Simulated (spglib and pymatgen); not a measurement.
# SrGdCuSe₃: a form to analyse

```yaml
crystal:
  lattice:
    - [10.77981, 0.00000, 0.00000]
    - [0.00000, 4.14052, 0.00000]
    - [0.00000, 0.00000, 13.60803]
  atoms:
    - { symbol: Sr, position: [0.76917, 0.25000, 0.49951] }
    - { symbol: Sr, position: [0.23083, 0.75000, 0.50049] }
    - { symbol: Sr, position: [0.73083, 0.75000, 0.99951] }
    - { symbol: Sr, position: [0.26917, 0.25000, 0.00049] }
    - { symbol: Gd, position: [0.51257, 0.25000, 0.25604] }
    - { symbol: Gd, position: [0.48743, 0.75000, 0.74396] }
    - { symbol: Gd, position: [0.98743, 0.75000, 0.75604] }
    - { symbol: Gd, position: [0.01257, 0.25000, 0.24396] }
    - { symbol: Cu, position: [0.73997, 0.25000, 0.77840] }
    - { symbol: Cu, position: [0.26003, 0.75000, 0.22160] }
    - { symbol: Cu, position: [0.76003, 0.75000, 0.27840] }
    - { symbol: Cu, position: [0.23997, 0.25000, 0.72160] }
    - { symbol: Se, position: [0.75977, 0.25000, 0.17103] }
    - { symbol: Se, position: [0.24023, 0.75000, 0.82897] }
    - { symbol: Se, position: [0.74023, 0.75000, 0.67103] }
    - { symbol: Se, position: [0.25977, 0.25000, 0.32897] }
    - { symbol: Se, position: [0.55395, 0.25000, 0.88635] }
    - { symbol: Se, position: [0.44605, 0.75000, 0.11365] }
    - { symbol: Se, position: [0.94605, 0.75000, 0.38635] }
    - { symbol: Se, position: [0.05395, 0.25000, 0.61365] }
    - { symbol: Se, position: [0.91640, 0.25000, 0.89390] }
    - { symbol: Se, position: [0.08360, 0.75000, 0.10610] }
    - { symbol: Se, position: [0.58360, 0.75000, 0.39390] }
    - { symbol: Se, position: [0.41640, 0.25000, 0.60610] }
```

Convert this structure to an XYZ file.


```xyz
24
Lattice="10.7798 0.0000 0.0000 0.0000 4.1405 0.0000 0.0000 0.0000 13.6080" Properties=species:S:1:pos:R:3 pbc="T T T"
Sr     8.2915     1.0351     6.7973
Sr     2.4883     3.1054     6.8107
Sr     7.8782     3.1054    13.6014
Sr     2.9016     1.0351     0.0067
Gd     5.5254     1.0351     3.4842
Gd     5.2544     3.1054    10.1238
Gd    10.6443     3.1054    10.2882
Gd     0.1355     1.0351     3.3198
Cu     7.9767     1.0351    10.5925
Cu     2.8031     3.1054     3.0155
Cu     8.1930     3.1054     3.7885
Cu     2.5868     1.0351     9.8196
Se     8.1902     1.0351     2.3274
Se     2.5896     3.1054    11.2806
Se     7.9795     3.1054     9.1314
Se     2.8003     1.0351     4.4766
Se     5.9715     1.0351    12.0615
Se     4.8083     3.1054     1.5466
Se    10.1982     3.1054     5.2575
Se     0.5816     1.0351     8.3506
Se     9.8786     1.0351    12.1642
Se     0.9012     3.1054     1.4438
Se     6.2911     3.1054     5.3602
Se     4.4887     1.0351     8.2478
```

The structure is the DFT-relaxed one (GGA, GGA+U or r2SCAN) of Materials Project entry mp-1190889. Analysis: spglib and pymatgen, 0.01 Å.
